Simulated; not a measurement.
Zero-point energy: PBE against B3LYP (VWN5) for 16 period-4 main-group species (kcal/mol; each level at its own relaxed geometries; where no basis is named, def2-TZVP; DFT functionals carry a dispersion term only where D3 is named).

```tsv
species	quantity	PBE	B3LYP (VWN5)	PBE − B3LYP (VWN5)
Ge2H10Si2 (SMILES [SiH3][SiH]([GeH3])[GeH3]), singlet	harmonic zero-point energy	48.89	50.42	-1.53
C2H6GaN (SMILES [H]/N=[CH]\[GaH][CH3]), singlet	harmonic zero-point energy	44.13	45.36	-1.23
GeH6Si2, [SiH3][Ge][SiH3] (C2), singlet	harmonic zero-point energy	29.18	30.31	-1.13
C2H10Ge2 (SMILES [CH3][GeH2][GeH2][CH3]), singlet	harmonic zero-point energy	63.77	65.40	-1.63
C3H10Ga2 (SMILES CC[CH]([GaH2])[GaH2]), singlet	harmonic zero-point energy	66.18	67.92	-1.74
AlBr3, singlet	harmonic zero-point energy	2.20	2.24	-0.04
GeH2(CH3)2, singlet	harmonic zero-point energy	54.02	55.36	-1.34
Ge2H8Si2, [SiH3][Ge]([SiH3])=[GeH2] (Cs), singlet	harmonic zero-point energy	39.43	40.79	-1.36
[Ga(Me)2(NH3)]+, singlet	harmonic zero-point energy	67.48	69.09	-1.61
Ga2H4O2 (SMILES [OH][GaH][O][GaH2]), singlet	harmonic zero-point energy	22.81	23.40	-0.59
GeF3(OH), singlet	harmonic zero-point energy	12.51	12.92	-0.41
C2H8Ge2 (SMILES C=[CH][GeH2][GeH3]), singlet	harmonic zero-point energy	49.22	50.61	-1.39
CH4GaN (SMILES [H]/N=[CH]/[GaH2]), singlet	harmonic zero-point energy	26.00	26.82	-0.82
C2H4Ge2, [CH3][Ge]1=[Ge]=[CH]1 (Cs), singlet	harmonic zero-point energy	30.79	31.51	-0.72
C2H8GaN (SMILES C[NH][GaH][CH3]), singlet	harmonic zero-point energy	58.77	60.25	-1.48
GeH2Cl2, singlet	harmonic zero-point energy	11.26	11.59	-0.34
```

Over these rows PBE lies above B3LYP (VWN5) in 0 and below it in 16. Mean signed difference -1.08 kcal/mol (median -1.28), mean absolute 1.08 kcal/mol. Range: -1.74 (C3H10Ga2 (SMILES CC[CH]([GaH2])[GaH2]), singlet) to -0.04 (AlBr3, singlet); the mean absolute value is 2.7 % of the mean B3LYP (VWN5) value.

B3LYP (VWN5) is itself an approximate functional, so these are differences between two approximations. How the rows were picked: each rests on the lowest structure that B3LYP (VWN5) found for a species, here main-group singlets alone, and only if it has the bonds drawn (isomer and cluster sets apart). 33 such values of this class stand on points that pass the checks (modes over 15 cm⁻¹, clear bonding, no singlet with degenerate open orbitals and, where defined, T1 under 0.022 for singlets or 0.03 for open shells and <S²> within 0.1 of the pure value); species with a large T1 in CCSD(T) are not taken. For 33 of them PBE reaches like points (same bonds, angles within 12°, torsions within 30°, angle sums at three-coordinate atoms within 8°) that pass too. These 16, one a species, are a random draw from those not tabulated elsewhere. Differences are taken before rounding.

C2H6GaN (SMILES [H]/N=[CH]\[GaH][CH3]), singlet, C3H10Ga2 (SMILES CC[CH]([GaH2])[GaH2]), singlet, CH4GaN (SMILES [H]/N=[CH]/[GaH2]), singlet: The multiplicity was held at 1; other spin states were not compared, and one may lie lower.
